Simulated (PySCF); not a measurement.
Gas-phase reaction: SiF2(OH)2 + SiO(OH)2 → H2O + 2 SiHF + 4 O

Energies from PySCF (xtb for GFN2), thermal terms from the rigid-rotor harmonic-oscillator model, ideal gas at 1 bar. † marks an energy on the PBE0/def2-TZVP geometry and frequencies; other levels use their own. 6-31G* has spherical d functions here. Open shells (unrestricted): O (multiplicity 3, electronic degeneracy 9); the rest are closed-shell singlets. GFN2 has no spin-polarisation term. Spin-orbit splitting is ignored; it lowers the true energy and changes the entropy of O. B3LYP is the form with VWN-RPA correlation. No R ln 2 is added for the mirror-image form of SiF2(OH)2. SiF2(OH)2, SiO(OH)2, SiHF: computed as isolated molecules; such fragments, hydroxides, amides, oligomers or adducts are transient or little studied in the gas. The harmonic model lacks anharmonicity and excited electronic states, which grow with temperature; levels with a mode under 35 cm⁻¹ are left out. Internal rotation in SiF2(OH)2, SiO(OH)2 is treated as a harmonic vibration of one conformer, which makes the entropy rough.

```json
[
 {"level": "B3LYP/6-31G*", "ΔE electronic, kJ": "2584", "ΔH°(298 K), kJ": "2529", "ΔS°(298 K), J/K": "694", "ΔG°(1200 K), kJ": "1697"},
 {"level": "B3LYP/def2-TZVP†", "ΔE electronic, kJ": "2688", "ΔH°(298 K), kJ": "2631", "ΔS°(298 K), J/K": "697", "ΔG°(1200 K), kJ": "1795"},
 {"level": "GFN2-xTB", "ΔE electronic, kJ": "4135", "ΔH°(298 K), kJ": "4081", "ΔS°(298 K), J/K": "685", "ΔG°(1200 K), kJ": "3259"},
 {"level": "HF/def2-TZVP†", "ΔE electronic, kJ": "1891", "ΔH°(298 K), kJ": "1834", "ΔS°(298 K), J/K": "697", "ΔG°(1200 K), kJ": "998"},
 {"level": "PBE0/def2-TZVP", "ΔE electronic, kJ": "2723", "ΔH°(298 K), kJ": "2666", "ΔS°(298 K), J/K": "697", "ΔG°(1200 K), kJ": "1830"}
]
```
ΔH° is lowest at HF/def2-TZVP† and highest at GFN2-xTB. No reference value is set beside these.
